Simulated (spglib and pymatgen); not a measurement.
# Tb7MnBr12: a form to analyse

Input:

```
Tb7MnBr12
1.0
    7.32537     4.22930     3.42125
   -7.32537     4.22930     3.42125
    0.00000    -8.45861     3.42125
Tb Mn Br
7 1 12
Direct
  0.00000   0.00000   0.00000
  0.40253   0.19522   0.47865
  0.59747   0.80478   0.52135
  0.47865   0.40253   0.19522
  0.52135   0.59747   0.80478
  0.19522   0.47865   0.40253
  0.80478   0.52135   0.59747
  0.50000   0.50000   0.50000
  0.42871   0.27443   0.82089
  0.57129   0.72557   0.17911
  0.82089   0.42871   0.27443
  0.17911   0.57129   0.72557
  0.27443   0.82089   0.42871
  0.72557   0.17911   0.57129
  0.33525   0.03575   0.11473
  0.66475   0.96425   0.88527
  0.11473   0.33525   0.03575
  0.88527   0.66475   0.96425
  0.03575   0.11473   0.33525
  0.96425   0.88527   0.66475
```

Determine the space group and list the independent atoms.

Trigonal, point group -3, Pearson symbol hR20; the primitive cell holds 20 atoms. Sites, in one of the equivalent choices of origin:

Space group R-3, hexagonal axes (No. 148); a = b = 14.6507 Å, c = 10.2638 Å, α = β = 90.00°, γ = 120.00°

| atom | site | symmetry | x | y | z |
|---|---|---|---|---|---|
| Tb | 3a | -3. | 0.0000 | 0.0000 | 0.0000 |
| Tb | 18f | 1 | 0.1199 | 0.1636 | 0.3588 |
| Mn | 3b | -3. | 0.0000 | 0.0000 | 0.5000 |
| Br | 18f | 1 | 0.0205 | 0.4331 | 0.1587 |
| Br | 18f | 1 | 0.1733 | 0.0472 | 0.1619 |

Structure: Materials Project mp-1189771, relaxed with DFT. Analysis: spglib and pymatgen, 0.01 Å.
